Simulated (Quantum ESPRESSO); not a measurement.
Ca₃AsCl₃, space group Pm-3m (No. 221):

```yaml
crystal:
  lattice:
    - [5.75617, 0.00000, 0.00000]
    - [0.00000, 5.75617, 0.00000]
    - [0.00000, 0.00000, 5.75617]
  atoms:
    - { symbol: Ca, position: [0.50000, 0.00000, 0.00000] }
    - { symbol: Ca, position: [0.00000, 0.50000, 0.00000] }
    - { symbol: Ca, position: [0.00000, 0.00000, 0.50000] }
    - { symbol: As, position: [0.00000, 0.00000, 0.00000] }
    - { symbol: Cl, position: [0.50000, 0.00000, 0.50000] }
    - { symbol: Cl, position: [0.00000, 0.50000, 0.50000] }
    - { symbol: Cl, position: [0.50000, 0.50000, 0.00000] }
```
Geometry: a computed entry of the Materials Project; it was not checked against measured cells. It is Ca3AsCl3 in Pm-3m; whether this form has been observed was not checked. Stability against distortions was not tested.

```json
[
 {"site": "Ca", "Wyckoff letter": "d", "site symmetry": "4/mmm"},
 {"site": "As", "Wyckoff letter": "a", "site symmetry": "m-3m"},
 {"site": "Cl", "Wyckoff letter": "c", "site symmetry": "4/mmm"}
]
```

Cores are frozen. Against all-electron runs on small test molecules, this scheme's |Vzz| missed by −3 to −9 % on Cl. Ca had no test against all-electron runs.

Where does symmetry force the field gradient to vanish or to be axial, and what does the PAW reconstruction of the field gradient on a scalar-relativistic PBE ground state (a modified build of Quantum ESPRESSO, JTH datasets) give?


```json
[
 {"site": "Ca", "by symmetry": "axial, η = 0 (an axis of order 3 or more)", "Vzz (a.u.)": "-0.515", "η_Q": "0.00"},
 {"site": "As", "by symmetry": "vanishes (cubic site)", "Vzz (a.u.)": "0", "η_Q": "–"},
 {"site": "Cl", "by symmetry": "axial, η = 0 (an axis of order 3 or more)", "Vzz (a.u.)": "-0.606", "η_Q": "0.00"}
]
```
